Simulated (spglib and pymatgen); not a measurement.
This cell was written in a non-standard basis with a shifted origin.

```
CELL_PARAMETERS angstrom
      0.00000     0.00000     4.63263
      2.27844     9.62941     4.63263
     -4.55688     0.00000     0.00000
ATOMIC_POSITIONS crystal
  La 0.57804 0.06261 0.44938
  La 0.64360 0.49705 0.66660
  Pd 0.21472 0.92593 0.88104
  Pd 0.00692 0.63373 0.23494
  Sn 0.36298 0.77767 0.30691
  Sn 0.94468 0.19597 0.01606
  Sn 0.27696 0.36369 0.09992
  Sn 0.85866 0.78199 0.80907
```

### Question
Determine the space group and list the independent atoms.

### Answer
Orthorhombic, point group mmm, Pearson symbol oS16; the primitive cell holds 8 atoms. Sites, in one of the equivalent choices of origin:

Space group Cmcm (No. 63); a = 4.557 Å, b = 19.259 Å, c = 4.633 Å, α = 90.00°, β = 90.00°, γ = 90.00°

```csv
atom,site,symmetry,x,y,z
La,4c,m2m,0.0000,0.1086,0.7500
Sn,4c,m2m,0.0000,0.2511,0.2500
Sn,4c,m2m,0.0000,0.5419,0.2500
Pd,4c,m2m,0.0000,0.6770,0.2500
```

Structure: Materials Project mp-978016, relaxed with DFT. (spglib and pymatgen; tolerance 0.01 Å.)
